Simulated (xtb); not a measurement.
Spectroscopic constants of MgS+, multiplicity 2 (lowest of 2S+1 = 2, 4 at CCSD(T)/def2-TZVPP on PBE0 minima; our sources give no spin for the ground state, which may be another).

Seven points along R, fitted to fifth degree in 1/R; most abundant isotopes. Runs in def2 and cc sets follow the lowest solution found near the PBE0 minimum.

The values were computed with xtb for the GFN methods. Each number belongs to the level named beside it. The GFN methods have no spin term and hold the electronic entropy of 300 K.

Energies at GFN2-xTB:

```json
[
 {"R (Å)": "2.085807", "E (hartree)": "-3.27506613"},
 {"R (Å)": "2.141878", "E (hartree)": "-3.27831369"},
 {"R (Å)": "2.193462", "E (hartree)": "-3.27965748"},
 {"R (Å)": "2.251775", "E (hartree)": "-3.27978777"},
 {"R (Å)": "2.310088", "E (hartree)": "-3.27884372"},
 {"R (Å)": "2.377372", "E (hartree)": "-3.27681081"},
 {"R (Å)": "2.455870", "E (hartree)": "-3.27357127"}
]
```

Question: With a reduced mass of 13.7043 u, find the minimum, the force constant and the constants.

Answer: A fifth-degree polynomial in 1/R puts the minimum at r_e = 2.2279 Å with force constant 156 N/m. Then ω_e = (1/2πc)√(k/μ) = 440 cm⁻¹ and B_e = h/(8π²cμr_e²) = 0.2478 cm⁻¹; the cubic and quartic terms give α_e = 0.0027 and ω_e x_e = 3.3 cm⁻¹.
